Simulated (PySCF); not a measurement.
Gas-phase reaction: 2 GeO₂ + 2 CO → Ge₂O₂ + 2 CO₂

Method: PySCF energies (xtb for GFN2) plus ideal-gas RRHO corrections (1 bar). † marks an energy on the PBE0/def2-TZVP geometry and frequencies; other levels use their own. MP2 freezes the core. 6-31G* has spherical d functions here. All species are closed-shell singlets. B3LYP is the form with VWN-RPA correlation. Ge: all electrons, no relativistic terms. GeO₂, Ge₂O₂: computed as isolated molecules; such fragments, hydroxides, amides, oligomers or adducts are transient or little studied in the gas. MP2 isn't extrapolated to the basis-set limit.

```csv
level,"ΔH°(298 K), kJ"
B3LYP/6-31G*,[?]
GFN2-xTB,-1003
M06-2X/def2-TZVP†,-739
MP2/def2-TZVPP†,[?]
PBE/def2-SVP,-780
PBE0/def2-QZVP†,[?]
```

Q: What belongs in the gaps?

A: 
- B3LYP/6-31G*, ΔH°(298 K), kJ: -780
- MP2/def2-TZVPP†, ΔH°(298 K), kJ: -636
- PBE0/def2-QZVP†, ΔH°(298 K), kJ: -760
